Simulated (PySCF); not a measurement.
Gas-phase reaction: 2 BH2Cl + 4 ClF = 2 BF2 + 3 Cl2 + 2 H2

Energies from PySCF (xtb for GFN2), thermal terms from the rigid-rotor harmonic-oscillator model, ideal gas at 1 bar. † marks an energy on the PBE0/def2-TZVP geometry and frequencies; other levels use their own. MP2 freezes the core. Open shells (unrestricted): BF2 (multiplicity 2); the rest are closed-shell singlets. GFN2 has no spin-polarisation term. B3LYP is the form with VWN-RPA correlation. BH2Cl: computed as isolated molecules; such fragments, hydroxides, amides, oligomers or adducts are transient or little studied in the gas. MP2 isn't extrapolated to the basis-set limit; its ΔH°(298 K) is -645.9 kJ in def2-SVP and -650.1 kJ in def2-TZVPP. The harmonic model lacks anharmonicity and excited electronic states, which grow with temperature; levels with a mode under 35 cm⁻¹ are left out.

```tsv
level	ΔE electronic, kJ	ΔH°(298 K), kJ	ΔS°(298 K), J/K	ΔG°(600 K), kJ
B3LYP/def2-TZVP†	-588	-608	83	-661
GFN2-xTB	-169	-193	85	-246
HF/def2-TZVP†	-708	-728	83	-781
M06-2X/def2-TZVP†	-630	-650	83	-703
MP2/def2-TZVPP†	-630	-650	83	-703
PBE/def2-TZVP†	-574	-594	83	-647
ωB97X-V/def2-TZVP†	-553	-573	83	-626
```
ΔH° is lowest at HF/def2-TZVP† and highest at GFN2-xTB. No reference value is set beside these.
